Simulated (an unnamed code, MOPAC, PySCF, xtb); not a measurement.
Spectroscopic constants of CH+, closed-shell singlet (lowest of 2S+1 = 1, 3, 5 at CCSD(T)/def2-TZVPP on PBE0 minima; our sources give no spin for the ground state, which may be another).

The constants come from a fifth-degree fit in 1/R (seven points, main isotopes). In def2 and cc sets the state is the lowest found near the PBE0 minimum, followed along R. The singlet is held restricted. HF and MP2 rows in def2 and cc sets belong to the determinant that coupled cluster picked by its CCSD energy.

Run with the unnamed code; MOPAC for AM1, PM6, PM7 (differences of heats of formation); PySCF for 3-21G rows, 6-31G* rows; xtb for the GFN methods.

```
level                                  r_e (Å)  ω_e (cm⁻¹)  ω_e x_e (cm⁻¹)  α_e (cm⁻¹)
-------------------------------------  -------  ----------  --------------  ----------
AM1                                      1.116        2936              46        0.33
PM6                                      1.101        2580              22      -0.070
PM7                                      1.101        2570              22      -0.066
GFN1-xTB                                 1.126        2764              30        0.51
GFN2-xTB                                 1.200        2033              48        0.70
HF/3-21G                                 1.106        3047              86        0.61
HF/aug-cc-pVTZ                           1.113        3056              49        0.43
HF/def2-QZVPP                            1.112        3062              51        0.43
B97M-V/def2-TZVPP                        1.126        2859              64        0.51
BHLYP/def2-TZVPP                         1.123        2932              53        0.46
CAM-B3LYP/def2-TZVPP                     1.135        2828              52        0.47
MP2/6-31G*                               1.120        3039              62        0.49
MP2/aug-cc-pVTZ                          1.124        2937              52        0.46
MP2/def2-TZVPP                           1.124        2940              53        0.46
MP2/aug-cc-pV5Z                          1.122        2946              55        0.46
MP2/CBS(def2-TZVPP, def2-QZVPP)          1.122        2946              55        0.46
SCS-MP2/def2-TZVPP                       1.124        2930              54        0.47
SCS-MP2/aug-cc-pVQZ                      1.123        2932              55        0.47
SCS-MP2/def2-QZVPP                       1.123        2935              55        0.47
SCS-MP2/aug-cc-pV5Z                      1.123        2935              55        0.47
CCSD/def2-TZVPP                          1.130        2861              58        0.49
CCSD/aug-cc-pVQZ                         1.129        2867              58        0.49
CCSD/def2-QZVPP                          1.129        2869              58        0.49
CCSD/aug-cc-pV5Z                         1.128        2871              59        0.49
CCSD(T)/aug-cc-pVTZ                      1.131        2845              57        0.49
CCSD(T)/def2-TZVPP                       1.131        2850              58        0.49
CCSD(T)/aug-cc-pVQZ                      1.130        2855              59        0.49
CCSD(T)/def2-QZVPP                       1.130        2856              59        0.49
CCSD(T)/aug-cc-pV5Z                      1.129        2858              59        0.49
CCSD(T)/CBS(aug-cc-pVQZ, aug-cc-pV5Z)    1.129        2858              60        0.50
```

Cores are frozen in the correlated methods. CBS(a, b) extrapolates the correlation energy as X⁻³ and adds the Hartree–Fock energy of set b. Rows in 3-21G, 6-31G* carry no dispersion term and start afresh at each structure (6-31G* with six Cartesian d functions). MP2/6-31G* freezes PySCF's default core. The state that AM1, PM6, PM7 reach isn't checked; PM7 holds dispersion and hydrogen-bond terms.

Doubts at one or more of the structures used: a restricted determinant that unrestricted orbitals would lower (HF/aug-cc-pVTZ, HF/def2-QZVPP, MP2/aug-cc-pVTZ, MP2/def2-TZVPP, MP2/aug-cc-pV5Z, MP2/CBS(def2-TZVPP, def2-QZVPP), SCS-MP2/def2-TZVPP, SCS-MP2/aug-cc-pVQZ, SCS-MP2/def2-QZVPP, SCS-MP2/aug-cc-pV5Z, CCSD/def2-TZVPP, CCSD/aug-cc-pVQZ, CCSD/def2-QZVPP, CCSD/aug-cc-pV5Z, CCSD(T)/aug-cc-pVTZ, CCSD(T)/def2-TZVPP, CCSD(T)/aug-cc-pVQZ, CCSD(T)/def2-QZVPP, CCSD(T)/aug-cc-pV5Z, CCSD(T)/CBS(aug-cc-pVQZ, aug-cc-pV5Z)).
